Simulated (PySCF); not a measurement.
Gas-phase reaction: AlH₃ + 2 Al + 3 O ⇌ 3 AlOH

Computed with PySCF and rigid-rotor harmonic-oscillator thermochemistry at 1 bar. † marks an energy on the PBE0/def2-TZVP geometry and frequencies. Open shells (unrestricted): Al (multiplicity 2), O (multiplicity 3); the rest are closed-shell singlets. Spin-orbit splitting is ignored; it lowers the true energy and changes the entropy of Al, O. B3LYP is the form with VWN-RPA correlation. AlH₃: computed as isolated molecules; such fragments, hydroxides, amides, oligomers or adducts are transient or little studied in the gas.

```json
[
 {"level": "B3LYP/def2-TZVP†", "ΔH°(298 K), kJ": "…"},
 {"level": "HF/def2-TZVP†", "ΔH°(298 K), kJ": "-1281"},
 {"level": "r2SCAN/def2-TZVP†", "ΔH°(298 K), kJ": "-2029"},
 {"level": "ωB97M-V/def2-TZVP†", "ΔH°(298 K), kJ": "…"},
 {"level": "ωB97X-V/def2-TZVP†", "ΔH°(298 K), kJ": "-2027"}
]
```

### Question
Complete the blanks.

### Answer

- B3LYP/def2-TZVP†, ΔH°(298 K), kJ: -2014
- ωB97M-V/def2-TZVP†, ΔH°(298 K), kJ: -2078
